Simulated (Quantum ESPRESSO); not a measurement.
Worked example: self-consistent single point of TiC (I4mm, 2 atoms in the cell) in Quantum ESPRESSO.

Computed with PBE, PseudoDojo standard norm-conserving (PBE) pseudopotentials (plane waves; Quantum ESPRESSO).

```
TiC
1.0
    1.52629    -1.52629     2.15850
    1.52629     1.52629     2.15850
   -1.52629    -1.52629     2.15850
Ti C
1 1
Direct
  0.02316   0.98842   0.98842
  0.00000   0.50000   0.50000
```

Reference input (self-consistent single point, DFT, PBE, plane waves, PseudoDojo standard norm-conserving (PBE) pseudopotentials): ecutwfc = 85 Ry; occupations = smearing; smearing = fd; degauss = 0.0073499 Ry; potentials = {Ti: Ti.upf, C: C.upf}; K_POINTS = automatic 9 9 9 0 0 0; conv_thr = 1e-10 Ry; mixing_beta = 0.3. This run's input differs from it in these lines:

```diff
@@ -17,3 +17,3 @@
    smearing = 'fd',
-   degauss = 0.0073499,
+   degauss = 0.02205,
 /
@@ -30,3 +30,3 @@
 K_POINTS {automatic}
-9 9 9  0 0 0
+7 7 7  0 0 0
```

The program printed (abridged):

```
     Self-consistent Calculation

     iteration #  1     ecut=    85.00 Ry     beta= 0.30

     total energy              =    -130.70636150 Ry
     estimated scf accuracy    <       0.78640067 Ry

     iteration #  2     ecut=    85.00 Ry     beta= 0.30

     total energy              =    -130.87466510 Ry
     estimated scf accuracy    <       0.02641138 Ry

     iteration #  3     ecut=    85.00 Ry     beta= 0.30

     total energy              =    -130.88220986 Ry
     estimated scf accuracy    <       0.00592994 Ry

   [... 9 blocks of this kind left out ...]

     iteration # 13     ecut=    85.00 Ry     beta= 0.30

     total energy              =    -130.88458031 Ry
     estimated scf accuracy    <          5.3E-10 Ry

     iteration # 14     ecut=    85.00 Ry     beta= 0.30
     End of self-consistent calculation

     the Fermi energy is    14.8972 ev

!    total energy              =    -130.88458031 Ry
     estimated scf accuracy    <          2.6E-11 Ry
     smearing contrib. (-TS)   =      -0.00955997 Ry
     internal energy E=F+TS    =    -130.87502035 Ry

     convergence has been achieved in  14 iterations

     Forces acting on atoms (cartesian axes, Ry/au):

     atom    1 type  1   force =    -0.01343446    0.01343446    0.00000000
     atom    2 type  2   force =     0.01343446   -0.01343446    0.00000000

     Total force =     0.026869     Total SCF correction =     0.000000

          total   stress  (Ry/bohr**3)                   (kbar)     P=       36.87
   0.00025884  -0.00002466   0.00000000           38.08       -3.63        0.00
  -0.00002466   0.00025884  -0.00000000           -3.63       38.08       -0.00
   0.00000000  -0.00000000   0.00023418            0.00       -0.00       34.45

   JOB DONE.
```

The run converged in 14 iterations. Against the reference run the free energy drops by 24.3 meV/atom, the pressure goes from 3.22 to 3.69 GPa and the largest force moves little (0.480 to 0.488 eV/Å). The full log also holds: “c_bands:  1 eigenvalues not converged”.

The starting cell has typed, rounded lattice constants, without a prior relaxation at this level. Its lattice was rescaled by up to half a per cent. One atom was moved a little off its site on purpose. Spin polarisation is off. With a pressure of about 4 GPa the cell is away from its equilibrium volume at this level.
